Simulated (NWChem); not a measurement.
|  | SMILES | formula | geometry optimised at |
|---|---|---|---|
| A | O[SiH2][O][GeH3] | GeSiH6O2 | PBE0/def2-SVP |
| B | OC[SiH](F)F | CH4F2OSi | PBE0/def2-SVP |
| C | O=C1OC([SiH3])O1 | C2H4O3Si | PBE0/def2-SVP |
| D | F[C@H]([SiH3])C=O | C2H5FOSi | PBE0/def2-SVP |

Q: Rank by dipole moment, lowest first, as NWChem gives it at PBE/3-21G. Flexible species stand in one conformer each, which need not be the lowest.

A: D (1.07 D), A (1.37 D), B (2.94 D), C (3.63 D)
